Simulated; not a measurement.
**A series of runs on InAs (Fm-3m, 2 atoms in the cell)**

```xyz
2
Lattice="0.0000 2.7290 2.7290 2.7290 0.0000 2.7290 2.7290 2.7290 0.0000" Properties=species:S:1:pos:R:3 pbc="T T T"
As     0.0000     0.0000     0.0000
In     2.7290     2.7290     2.7290
```

Base run A: PBE run with an electronic-structure code, self-consistent single point.

Its settings: basis.ecutwfc = 420 eV; kpoints.mp_grid.grid = 5 5 5; hamiltonian.xc = pbe; hamiltonian.pseudopotentials = {kind: paw} (the program's default PAW files); scf.occupations.method = cold; scf.occupations.width = 0.1 eV.

The starting cell was generated: these elements placed on a structure prototype, without a prior relaxation; it need not be a known phase or ordering of this composition. In the base run, with a pressure of about 14 GPa the cell is away from its equilibrium volume at this level. The program's pressure includes its estimate of the finite-basis (Pulay) stress. The run gives no clean gap (levels at the Fermi energy touch, overlap or are partly filled at this smearing), which alone does not show that the compound is a metal.

ΔF is the free energy per atom less that of run A. 

The first pressure column holds the program's estimate of the finite-basis (Pulay) stress, which hides part of the cutoff error; the other is without it.

In some runs the Pulay estimate is large (up to 52 GPa), a sign of a cutoff far from converged.

Runs:
- B: lattice scaled by 0.97
- C: lattice scaled by 0.97; basis.ecutwfc: 420 eV → 250 eV
- D: lattice scaled by 0.985
- E: lattice scaled by 0.985; basis.ecutwfc: 420 eV → 250 eV
- F: lattice scaled by 1.015
- G: lattice scaled by 1.015; basis.ecutwfc: 420 eV → 250 eV
- H: lattice scaled by 1.03
- I: lattice scaled by 1.03; basis.ecutwfc: 420 eV → 250 eV
- J: basis.ecutwfc: 420 eV → 250 eV

```json
[
 {"run": "A", "ΔF (meV/atom)": "0.00", "pressure (GPa)": "14.04", "pressure at a fixed set of plane waves (GPa)": "13.99"},
 {"run": "B", "ΔF (meV/atom)": "226.3", "pressure (GPa)": "27.86", "pressure at a fixed set of plane waves (GPa)": "27.80"},
 {"run": "C", "ΔF (meV/atom)": "1052.2", "pressure (GPa)": "26.96", "pressure at a fixed set of plane waves (GPa)": "-24.93"},
 {"run": "D", "ΔF (meV/atom)": "95.8", "pressure (GPa)": "20.28", "pressure at a fixed set of plane waves (GPa)": "20.21"},
 {"run": "E", "ΔF (meV/atom)": "919.8", "pressure (GPa)": "19.66", "pressure at a fixed set of plane waves (GPa)": "-30.02"},
 {"run": "F", "ΔF (meV/atom)": "-66.1", "pressure (GPa)": "9.10", "pressure at a fixed set of plane waves (GPa)": "9.05"},
 {"run": "G", "ΔF (meV/atom)": "741.0", "pressure (GPa)": "10.76", "pressure at a fixed set of plane waves (GPa)": "-35.96"},
 {"run": "H", "ΔF (meV/atom)": "-109.1", "pressure (GPa)": "5.22", "pressure at a fixed set of plane waves (GPa)": "5.18"},
 {"run": "I", "ΔF (meV/atom)": "711.8", "pressure (GPa)": "7.15", "pressure at a fixed set of plane waves (GPa)": "-38.72"},
 {"run": "J", "ΔF (meV/atom)": "824.6", "pressure (GPa)": "14.88", "pressure at a fixed set of plane waves (GPa)": "-33.98"}
]
```

Run F against A: The free energy falls by 66.1 meV/atom and the pressure goes from 14.04 to 9.10 GPa.

Run B against A: The free energy rises by 226 meV/atom and the pressure goes from 14.04 to 27.86 GPa.

Keys are those of the program.
